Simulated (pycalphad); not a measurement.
Source of the numbers: pycalphad with the COST 507 light-alloy database (1999); pressure 1 atm. The database dates from 1999; later assessments differ in places, in temperatures and in the compounds included. Phase fractions are per mole of atoms.

Give the equilibrium state of Ti-38.4Al (at.%) at 877 °C.


```
T = 1150.00 K, P = 101325 Pa, N = 1 mol of atoms
G = -80124 J/mol, H = -7272 J/mol, S = 63.35 J/(mol K)  (SER reference)
chemical potentials (J/mol): Ti -72220, Al -92804
phase             fraction      x(Ti)      x(Al)
ALM_D019            0.9219     0.6250     0.3750
ALTI                0.0781     0.5100     0.4900
```

Give the equilibrium state of Ti-38.4Al (at.%) at 1377 °C.


```
T = 1650.00 K, P = 101325 Pa, N = 1 mol of atoms
G = -115723 J/mol, H = 14034 J/mol, S = 78.64 J/(mol K)  (SER reference)
chemical potentials (J/mol): Ti -108980, Al -126540
phase             fraction      x(Ti)      x(Al)
HCP_A3              0.8980     0.6144     0.3856
BCC_A2              0.1020     0.6301     0.3699
```

Database names, with the compositions (at.%) that they take in these runs: ALM_D019: Ti 62-68 Al 32-38; ALTI: Ti 50 Al 49. BCC_A2 is bcc; HCP_A3 is hcp.
